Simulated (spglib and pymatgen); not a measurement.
# CaRuO₃: a form to analyse

The cell below is in an arbitrary setting: basis, origin, orientation and order of atoms are not standard.

```
CELL_PARAMETERS angstrom
     -1.58253     0.87251    -5.24504
      9.32457     4.15642     3.74568
      3.07344    -1.11648    -6.98070
ATOMIC_POSITIONS crystal
  Ca 0.13645 0.90617 0.92019
  Ca 0.01855 0.40617 0.92019
  Ca 0.98791 0.40617 0.45083
  Ca 0.10581 0.90617 0.45083
  O  0.47188 0.60881 0.43113
  O  0.66132 0.20353 0.83641
  O  0.63016 0.90617 0.34138
  O  0.49420 0.40617 0.02964
  O  0.86840 0.60881 0.53461
  O  0.68246 0.40617 0.34138
  O  0.46304 0.10881 0.53461
  O  0.06652 0.10881 0.43113
  O  0.65248 0.70353 0.93989
  O  0.44190 0.90617 0.02964
  O  0.25596 0.70353 0.83641
  O  0.05784 0.20353 0.93989
  Ru 0.06218 0.65617 0.68551
  Ru 0.06218 0.15617 0.68551
  Ru 0.06218 0.15617 0.18551
  Ru 0.06218 0.65617 0.18551
```

Question: What is the symmetry of this crystal? Give space group, standard cell and sites.

Answer: Orthorhombic, point group mmm, Pearson symbol oP20; the primitive cell holds 20 atoms. Sites, in one of the equivalent choices of origin:

Space group Pnma (No. 62); a = 5.5476 Å, b = 7.6701 Å, c = 5.3523 Å, α = 90.00°, β = 90.00°, γ = 90.00°

```json
[
 {"atom": "Ca", "site": "4c", "symmetry": ".m.", "x": "0.0589", "y": "0.2500", "z": "0.9847"},
 {"atom": "Ru", "site": "4b", "symmetry": "-1", "x": "0.0000", "y": "0.0000", "z": "0.5000"},
 {"atom": "O", "site": "8d", "symmetry": "1", "x": "0.2027", "y": "0.5474", "z": "0.1983"},
 {"atom": "O", "site": "4c", "symmetry": ".m.", "x": "0.4739", "y": "0.2500", "z": "0.0941"}
]
```

Coordinates from mp-20947 of the Materials Project (computed, not measured). By spglib and pymatgen, symprec 0.01 Å.
